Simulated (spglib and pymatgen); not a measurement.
CeCd$_{11}$ structure problem

This cell was written in a non-standard basis with a shifted origin.

```xyz
36
Lattice="9.3650 0.0000 -9.3650 9.3650 9.3650 -9.3650 9.3650 -9.3650 0.0000" Properties=species:S:1:pos:R:3 pbc="T T T"
Cd    12.0246    -7.9763    -3.2355
Cd    24.3381    -1.5597   -15.5490
Cd    15.9918     4.5970   -11.5819
Cd    10.2664    -0.0855    -7.9423
Cd    15.9918    -4.7680    -7.2026
Cd    14.9731     1.3887   -12.6005
Cd    18.1814    -4.7680    -9.3922
Cd    10.2664    -3.3180    -4.7097
Cd    21.3896     1.3887   -15.5490
Cd    15.9918    -2.5784    -9.3922
Cd    20.3710    -4.7680   -11.5819
Cd    18.1814     6.7866   -16.5676
Cd     5.6081    -1.5597    -3.2355
Cd    16.7314     3.1470   -14.0747
Cd     8.8164     2.4074    -7.2026
Cd    22.8639     3.1470   -17.3073
Cd    14.9731    -7.9763    -6.1840
Cd    19.6314     3.1470   -14.0747
Cd    18.1814    -2.5784   -11.5819
Cd    15.9918     2.4074    -9.3922
Cd    20.3710     4.5970   -16.5676
Cd    13.4989    -3.3180    -7.9423
Cd    13.4989     6.0470   -10.8422
Cd    19.6314    -0.0855   -10.8422
Cd    16.7314     6.0470   -14.0747
Cd    13.4989     3.1470   -10.8422
Cd    18.1814     2.4074   -11.5819
Cd    12.0246    -1.5597    -6.1840
Cd    11.0060     6.7866    -9.3922
Cd    26.0964    -0.0855   -17.3073
Cd    11.0060     2.4074    -9.3922
Cd    21.3896    -1.5597   -12.6005
Cd    16.7314    -0.0855   -10.8422
Ce    13.4989    -4.7680    -4.7097
Ce     8.8164    -0.0855    -4.7097
Ce    13.4989    -0.0855    -9.3922
```

Problem. Determine the space group and list the independent atoms.

Solution. Cubic, point group m-3m, Pearson symbol cP36; the primitive cell holds 36 atoms. Sites, in one of the equivalent choices of origin:

Space group Pm-3m (No. 221); a = b = c = 9.3650 Å, α = β = γ = 90.00°

| atom | site | symmetry | x | y | z |
|---|---|---|---|---|---|
| Ce | 3d | 4/mm.m | 0.0000 | 0.0000 | 0.5000 |
| Cd | 12i | m.m2 | 0.0000 | 0.3452 | 0.3452 |
| Cd | 12j | m.m2 | 0.2662 | 0.2662 | 0.5000 |
| Cd | 8g | .3m | 0.1574 | 0.1574 | 0.1574 |
| Cd | 1b | m-3m | 0.5000 | 0.5000 | 0.5000 |

The structure is the DFT-relaxed one (GGA, GGA+U or r2SCAN) of Materials Project entry mp-640089. (spglib and pymatgen; tolerance 0.01 Å.)
